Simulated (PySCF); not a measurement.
Gas-phase reaction: (HBO2)3 + 3 BH3 + 3 B2O2 ⇌ 4 B3O3H3

Energies from PySCF, thermal terms from the rigid-rotor harmonic-oscillator model, ideal gas at 1 bar. The comparison is the NASA 1993 polynomial table, which mixes measured and estimated data. After a fit of one offset per element over all species, the range-separated, M06-2X, PBE0/def2-QZVP and CCSD(T)/def2-TZVPP enthalpies, where run, lie to one side of the table for B3O3H3 (+31 kJ/mol): a fault of the table's entry, another state or a shared error of the levels is possible; this was not checked at source. S°(298 K) at PBE0/def2-TZVP differs from the NASA 1993 table for (HBO2)3 (+10 J/mol/K); whether the harmonic model or the table's entry is off was not settled. † marks an energy on the PBE0/def2-TZVP geometry and frequencies; other levels use their own. 6-31G* has spherical d functions here. All species are closed-shell singlets. For this reaction the table lies outside the span of B3LYP, M06-2X, MP2, r2SCAN, ωB97M-V, ωB97X-V in their largest bases here; which side is off was not settled. The harmonic model lacks anharmonicity and excited electronic states, which grow with temperature; levels with a mode under 35 cm⁻¹ are left out. Internal rotation in (HBO2)3 is treated as a harmonic vibration of one conformer, which makes the entropy rough. The table's entry may be an old estimate for (HBO2)3, BH3, B2O2, B3O3H3 (not checked at source).

log10 K (1 bar standard state):

```json
[
 {"T (K)": "500", "table": "137.0", "HF/6-31G*": "130.1", "HF/def2-TZVP†": "126.3", "M06-2X/def2-TZVP†": "127.2"},
 {"T (K)": "600", "table": "109.8", "HF/6-31G*": "103.6", "HF/def2-TZVP†": "100.5", "M06-2X/def2-TZVP†": "101.2"},
 {"T (K)": "800", "table": "75.9", "HF/6-31G*": "70.4", "HF/def2-TZVP†": "68.2", "M06-2X/def2-TZVP†": "68.7"},
 {"T (K)": "1400", "table": "32.5", "HF/6-31G*": "27.9", "HF/def2-TZVP†": "26.9", "M06-2X/def2-TZVP†": "27.2"},
 {"T (K)": "1600", "table": "25.3", "HF/6-31G*": "20.9", "HF/def2-TZVP†": "20.0", "M06-2X/def2-TZVP†": "20.3"}
]
```
Ten kJ in ΔG° is worth 1.04 decades in K at 500 K and 0.33 at 1600 K.
